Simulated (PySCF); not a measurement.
Gas-phase reaction: 2 Ga(CH₃)₃.NH₃ = 2 GaH(CH₃)₂ + C₂H₆ + 2 N + 4 H

Energies from PySCF, thermal terms from the rigid-rotor harmonic-oscillator model, ideal gas at 1 bar. † marks an energy on the PBE0/def2-TZVP geometry and frequencies; other levels use their own. CCSD(T) freezes the core. 6-31G* has spherical d functions here. Open shells (unrestricted): N (multiplicity 4), H (multiplicity 2); the rest are closed-shell singlets. Ga: all electrons, no relativistic terms. Adducts (Ga(CH₃)₃.NH₃) have no counterpoise correction, and HF, PBE, BLYP, B3LYP and PBE0 lack dispersion. Methyl groups turn as free rotors in GaH(CH₃)₂. GaH(CH₃)₂: computed as isolated molecules; such fragments, hydroxides, amides, oligomers or adducts are transient or little studied in the gas. CCSD(T) isn't extrapolated to the basis-set limit. The harmonic model lacks anharmonicity and excited electronic states, which grow with temperature; levels with a mode under 35 cm⁻¹ are left out. Internal rotation in C₂H₆ is treated as a harmonic vibration of one conformer, which makes the entropy rough. Soft modes under 120 cm⁻¹ make the harmonic entropy rough for Ga(CH₃)₃.NH₃.

ΔH° and ΔS° at 298 K: BLYP/def2-TZVP† 2003 kJ, 784 J/K; CCSD(T)/def2-SVP† 1894 kJ, 784 J/K; HF/6-31G* 1200 kJ, 788 J/K; M06-2X/def2-TZVP† 2056 kJ, 784 J/K.

**Question.** With the heat capacities included, give log10 K (1 bar) at 600, 1000, 1200, 1600, 2500 K from BLYP/def2-TZVP†, CCSD(T)/def2-SVP†, HF/6-31G*, M06-2X/def2-TZVP†.

**Answer.** 
| T (K) | BLYP/def2-TZVP† | CCSD(T)/def2-SVP† | HF/6-31G* | M06-2X/def2-TZVP† |
|---|---|---|---|---|
| 600 | -133.3 | -123.8 | -63.1 | -138.0 |
| 1000 | -63.5 | -57.8 | -21.2 | -66.3 |
| 1200 | -46.0 | -41.3 | -10.8 | -48.4 |
| 1600 | -24.3 | -20.8 | 2.2 | -26.1 |
| 2500 | -1.1 | 1.2 | 16.1 | -2.2 |
